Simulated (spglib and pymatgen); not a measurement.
Space group I-4 (No. 82); a = 6.332 Å, b = 6.332 Å, c = 9.355 Å, α = 90.00°, β = 90.00°, γ = 90.00°

```json
[
 {"atom": "Ba", "site": "2d", "symmetry": "-4..", "x": "0.5000", "y": "0.0000", "z": "0.2500"},
 {"atom": "Y", "site": "2a", "symmetry": "-4..", "x": "0.0000", "y": "0.0000", "z": "0.0000"},
 {"atom": "Fe", "site": "8g", "symmetry": "1", "x": "0.0307", "y": "0.2408", "z": "0.3800"},
 {"atom": "O", "site": "8g", "symmetry": "1", "x": "0.6973", "y": "0.1965", "z": "0.0241"},
 {"atom": "O", "site": "4e", "symmetry": "2..", "x": "0.0000", "y": "0.0000", "z": "0.2455"},
 {"atom": "O", "site": "2c", "symmetry": "-4..", "x": "0.0000", "y": "0.5000", "z": "0.2500"}
]
```

### Question
State what symmetry allows for the dielectric, piezoelectric and elastic tensors.

### Answer
- Point group: -4
- Centre of inversion: no
- Chiral (Sohncke) group: no
- Spontaneous polarisation: forbidden
- Dielectric tensor: 2 independent; non-zero ε11, ε22, ε33
- Piezoelectric tensor: 4 independent; non-zero d14, d15, d24, d25, d31, d32, d36
- Elastic tensor: 7 independent; non-zero C11, C12, C13, C16, C22, C23, C26, C33, C44, C55, C66

(Cartesian frame: a along x, b in the xy plane; Voigt indices.)

Structure: Materials Project mp-1105068, relaxed with DFT. Worked out with spglib and pymatgen to 0.01 Å.
